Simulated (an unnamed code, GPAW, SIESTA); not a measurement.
# Rb2Te5 (C2/m, 7 atoms in the cell) computed with different codes at matched settings

Self-consistent single point.

```
CELL_PARAMETERS angstrom
      5.86799    -4.63622     0.00000
      5.86799     4.63622     0.00000
     -2.63386     0.00000     5.17721
ATOMIC_POSITIONS crystal
  Rb 0.31837 0.31837 0.64140
  Rb 0.68163 0.68163 0.35860
  Te 0.00000 0.00000 0.00000
  Te 0.85460 0.32992 0.75896
  Te 0.14540 0.67008 0.24104
  Te 0.67008 0.14540 0.24104
  Te 0.32992 0.85460 0.75896
```

Shared settings, as the unnamed code writes them: kpoints.mp_grid.grid = 4 4 5; scf.occupations.method = fermi_dirac; scf.occupations.width = 0.05 eV. Potentials and cutoffs stand in the table.

```tsv
code	model	pressure (GPa)	largest force (eV/Å)	gap on the mesh (eV)	cutoff
GPAW	LDA (Perdew-Wang 92), GPAW PAW datasets LDA (gpaw-data 1.0.1)	-2.18	0.156	0.346	600 eV
unnamed code	LDA (PW92), default PAW files made with PBE	-2.02	0.136	0.354	420 eV
SIESTA	LDA PW92, numerical atomic orbitals DZP, PseudoDojo LDA standard norm-conserving potentials (rewritten from UPF to PSML)	-1.31	0.663	0.352	grid 350 Ry
```

Size of the force on each atom (eV/Å): Sizes of forces hide their directions.

```csv
code,Rb1,Rb2,Te3,Te4,Te5,Te6,Te7
GPAW,0.033,0.033,0.000,0.156,0.156,0.156,0.156
unnamed code,0.033,0.033,0.000,0.136,0.136,0.136,0.136
SIESTA,0.045,0.045,0.000,0.663,0.663,0.663,0.663
```

Gaps are read on the mesh. Another mesh or the band path gives a smaller gap, so these values are not converged in the mesh.

On the unnamed code's run: spin-orbit coupling is off.

The spread over the programs that give each value: pressure within 0.87 GPa; largest force within 0.527 eV/Å; gap on the mesh within 0.008 eV.

SIESTA uses small atom-centred bases, whose incompleteness enters pressures, forces and empty levels differently from a plane-wave cutoff. The unnamed code's pressure is given at a fixed set of plane waves, as the other plane-wave codes print theirs. In the force vectors, SIESTA (by 0.660) lies more than 0.08 eV/Å from the median of the plane-wave programs.

On the base mesh (2 2 3) the same programs gave: the unnamed code pressure -1.99 GPa, gap on the mesh 0.499 eV; GPAW pressure -2.14 GPa, gap on the mesh 0.490 eV; SIESTA pressure -1.29 GPa, gap on the mesh 0.504 eV.

The values differ from the base mesh's, so the mesh still matters here: the table compares the programs at equal settings.

The starting cell comes from a database of computed structures (which also holds hypothetical and non-ambient phases and stackings), without a prior relaxation at this level.

Left out of this page: CP2K (on another mesh).

Keys are those of the unnamed code.
